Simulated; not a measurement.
A working input for Y3Ti (P1, 4 atoms in the cell) (DFT, PBE, plane waves, default PAW files):

Input for the program:
```yaml
crystal:
  lattice:
    - [-2.374309, 2.374309, 5.288641]
    - [2.374309, -2.374309, 5.288641]
    - [2.374309, 2.374309, -5.288641]
  atoms:
    - { symbol: Y, position: [0.511049, 0.500585, 0.009329] }
    - { symbol: Y, position: [0.738460, 0.251215, 0.495633] }
    - { symbol: Y, position: [0.266428, 0.752563, 0.508127] }
    - { symbol: Ti, position: [-0.015937, -0.004363, -0.013089] }
kpoints:
  mp_grid: { grid: [6, 6, 8] }
hamiltonian:
  xc: pbe
  pseudopotentials: { kind: paw }
scf:
  occupations: { method: methfessel_paxton, width: 0.136 }
output:
  forces: true
  eigenvalues: true
  stress: true
```

The run converged in 6 iterations: free energy E − TS (on the zero of these files) -14044.5768 eV; Fermi level (on the code's own zero) 9.55 eV; pressure -2.60 GPa; largest force (vector length) 0.388 eV/Å. Each of these slips is then made, one at a time:

(1)
```diff
+  convergence: { dr2_threshold: 1.0e-02 eV }
```

(2)
```diff
-  occupations: { method: methfessel_paxton, width: 0.136 }
+  occupations: { method: fixed }
```

### Question
How does each altered input end?

### Answer

(1) A convergence threshold that is too loose. The run converged in 2 iterations, and against the sound input the free energy is nearly the same (within 1 meV/atom), the pressure stays at -2.60 GPa and the largest force hardly changes (0.388 to 0.379 eV/Å).

(2) An odd electron count with paired, fixed occupations. The program stopped before any SCF iteration.
```
Error: inconsistent input (scf.occupations.method, magnetization): a σ = 0 step fill (method: fixed, or a smearing width below the step floor) cannot realise an odd electron count (45) without a locked total moment — the per-k integer fill puts the same N_el/2 bands in each spin channel; set magnetization.spin_polarized: true with magnetization.spi [...]
```

The starting cell was generated: these elements placed on a structure prototype, without a prior relaxation; it need not be a known phase or ordering of this composition. Its atoms were displaced at random. Spin polarisation is off. The program's pressure includes its estimate of the finite-basis (Pulay) stress.

Left out of this page: 3 runs of the series outside the window shown, repeating another row's setting, or not comparable; 1 run of the series stopped by limits of time or memory.
